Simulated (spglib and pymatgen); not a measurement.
Space group Pnma (No. 62); a = 6.944 Å, b = 4.218 Å, c = 7.239 Å, α = 90.00°, β = 90.00°, γ = 90.00°

| atom | site | symmetry | x | y | z |
|---|---|---|---|---|---|
| Tb | 4c | .m. | 0.4915 | 0.2500 | 0.2076 |
| Ni | 4c | .m. | 0.1912 | 0.2500 | 0.9188 |
| Ge | 4c | .m. | 0.1976 | 0.7500 | 0.0885 |

**Question.** How many optical modes are there at Γ, of which symmetry, and which show in IR and Raman spectra?

**Answer.** Point group mmm, 12 atoms in the primitive cell, 36 modes. Γ = 6Ag + 3B1g + 6B2g + 3B3g + 3Au + 6B1u + 3B2u + 6B3u. Acoustic: B1u + B2u + B3u. IR active: 5B1u + 2B2u + 5B3u. Raman active: 6Ag + 3B1g + 6B2g + 3B3g. Silent: 3Au. (Labels as in phonopy's character tables, standard setting.)

**Question.** Which tensor components does the point group allow?

**Answer.** 
| Quantity | Result |
|---|---|
| Point group | mmm |
| Centre of inversion | yes |
| Chiral (Sohncke) group | no |
| Spontaneous polarisation | forbidden |
| Dielectric tensor | 3 independent; non-zero ε11, ε22, ε33 |
| Piezoelectric tensor | all zero |
| Elastic tensor | 9 independent; non-zero C11, C12, C13, C22, C23, C33, C44, C55, C66 |

(Cartesian frame: a along x, b in the xy plane; Voigt indices.)

Coordinates from mp-21424 of the Materials Project (computed, not measured). Analysis: spglib and pymatgen, 0.01 Å.
